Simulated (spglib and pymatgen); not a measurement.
Total pair distribution g(r) of the ideal crystal, all pairs weighted alike, broadened by a Gaussian of σ = 0.08 Å:

```
r (Å) | g(r)
      1.7 |  0.00
      1.8 |  0.02
      1.9 | ## 0.35
      2.0 | ############ 1.63
      2.1 | ############ 1.62
      2.2 | ## 0.34
      2.3 |  0.01
      2.4 |  0.00
      2.5 |  0.00
      2.6 |  0.05
      2.7 | ###### 0.80
      2.8 | ##################### 2.87
      2.9 | ############### 2.16
      3.0 | ## 0.34
      3.1 |  0.02
      3.2 | # 0.21
      3.3 | ########### 1.56
      3.4 | ############################## 4.20
      3.5 | ########################### 3.73
      3.6 | ####### 0.92
      3.7 | ###### 0.81
      3.8 | ############# 1.80
      3.9 | ######### 1.23
      4.0 | #### 0.54
      4.1 | # 0.11
      4.2 |  0.01
      4.3 |  0.00
      4.4 |  0.00
      4.5 |  0.00
      4.6 |  0.00
      4.7 | # 0.08
      4.8 | ####### 0.99
      4.9 | ##################### 2.90
      5.0 | ############### 2.09
      5.1 | ######## 1.11
      5.2 | ########## 1.33
      5.3 | ############# 1.85
      5.4 | ######## 1.11
      5.5 | ## 0.23
      5.6 | #### 0.53
      5.7 | ##### 0.72
      5.8 | ## 0.29
      5.9 | ####### 1.01
      6.0 | ################## 2.50
```

### Question
To which candidate does the pair distribution belong?
A. Na(VS2)2, Pm (No. 6), a = 5.7575 Å, b = 3.5031 Å, c = 7.1059 Å, α = γ = 90.00°, β = 103.44°
B. NaPrS2, I4₁/amd, origin choice 1 (No. 141), a = b = 5.7453 Å, c = 11.9506 Å, α = β = γ = 90.00°
C. CrP2S7, C2 (No. 5), a = 8.5761 Å, b = 9.4829 Å, c = 6.5354 Å, α = γ = 90.00°, β = 97.23°
D. Na3PS4, I-43m (No. 217), a = b = c = 6.9467 Å, α = β = γ = 90.00°

### Answer
D, Na3PS4, I-43m (No. 217), a = b = c = 6.9467 Å, α = β = γ = 90.00°

Other candidates: CrP2S7, DFT-relaxed, Materials Project mp-768680; Na(VS2)2, DFT-relaxed, Materials Project mp-676586; NaPrS2, DFT-relaxed, Materials Project mp-675199.

Structure: Materials Project mp-985584, relaxed with DFT. Worked out with spglib and pymatgen to 0.01 Å.
